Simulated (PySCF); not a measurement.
Gas-phase reaction: 3 GaOH ⇌ Ga2O + O2 + GaH3

Method: PySCF energies (xtb for GFN2) plus ideal-gas RRHO corrections (1 bar). † marks an energy on the PBE0/def2-TZVP geometry and frequencies; other levels use their own. MP2 freezes the core. Open shells (unrestricted): O2 (multiplicity 3); the rest are closed-shell singlets. GFN2 has no spin-polarisation term. Ga: all electrons, no relativistic terms. GaOH, GaH3: computed as isolated molecules; such fragments, hydroxides, amides, oligomers or adducts are transient or little studied in the gas. MP2 isn't extrapolated to the basis-set limit; its ΔH°(298 K) is 419.2 kJ in def2-SVP and 492.0 kJ in def2-TZVPP. The harmonic model lacks anharmonicity and excited electronic states, which grow with temperature; levels with a mode under 35 cm⁻¹ are left out. Soft modes under 120 cm⁻¹ make the harmonic entropy rough for Ga2O. Warning, point group unlike the PBE0 one: GaOH (GFN2-xTB).

```tsv
level	ΔE electronic, kJ	ΔH°(298 K), kJ	ΔS°(298 K), J/K	ΔG°(1400 K), kJ
GFN2-xTB	968	932	9	917
HF/def2-TZVP†	419	397	-32	437
M06-2X/def2-TZVP†	518	496	-32	536
MP2/def2-SVP†	441	419	-32	460
PBE/def2-TZVP†	470	447	-32	488
ωB97M-V/def2-TZVP†	495	472	-32	513
ωB97X-V/def2-TZVP†	459	436	-32	477
```
ΔH° is lowest at HF/def2-TZVP† and highest at GFN2-xTB. No reference value is set beside these.
